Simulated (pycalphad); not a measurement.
An equivalent pycalphad script:

```python
from pycalphad import Database, equilibrium, calculate, variables as v
import numpy as np
db = Database('COST507.tdb')
comps = ['AL', 'TA', 'VA']
phases = ['AL3M_D022', 'AL3TA2_H', 'AL3TA2_L', 'BCC_A2', 'FCC_A1', 'LIQUID', 'SIGMA']
eq = equilibrium(db, comps, phases, {v.X('TA'): 0.941, v.T: np.arange(3050, 499, -75), v.P: 101325, v.N: 1}, output=['HM', 'SM'])
```

Source of the numbers: pycalphad with the COST 507 light-alloy database (1999); pressure 1 atm. No gas phase is included, though pure Al would boil below 2777 °C. The database dates from 1999; later assessments differ in places, in temperatures and in the compounds included. Phase fractions are per mole of atoms. Kinetics are ignored, which matters at the lower temperatures.

Results at three of the temperatures:

```
T = 2600.00 K, P = 101325 Pa, N = 1 mol of atoms
G = -201232 J/mol, H = 64930 J/mol, S = 102.37 J/(mol K)  (SER reference)
chemical potentials (J/mol): Al -233303, Ta -199222
phase             fraction      x(Al)      x(Ta)
BCC_A2              0.9819     0.0548     0.9452
LIQUID              0.0181     0.2846     0.7154
```

```
T = 2000.00 K, P = 101325 Pa, N = 1 mol of atoms
G = -142405 J/mol, H = 44914 J/mol, S = 93.66 J/(mol K)  (SER reference)
chemical potentials (J/mol): Al -177875, Ta -140181
phase             fraction      x(Al)      x(Ta)
BCC_A2              1.0000     0.0590     0.9410
```

```
T = 1325.00 K, P = 101325 Pa, N = 1 mol of atoms
G = -83203 J/mol, H = 23929 J/mol, S = 80.85 J/(mol K)  (SER reference)
chemical potentials (J/mol): Al -130145, Ta -80259
phase             fraction      x(Al)      x(Ta)
BCC_A2              0.8758     0.0293     0.9707
SIGMA               0.1242     0.2680     0.7320
```

Changes of the phase set, refined by bisection:

| T (°C) | phases above | phases below |
|---|---|---|
| 2295.4 | BCC_A2 + LIQUID | BCC_A2 |
| 1456.7 | BCC_A2 | BCC_A2 + SIGMA |

Database names, with the compositions (at.%) that they take in these runs: SIGMA: Ta 73 Al 27. BCC_A2 is bcc.
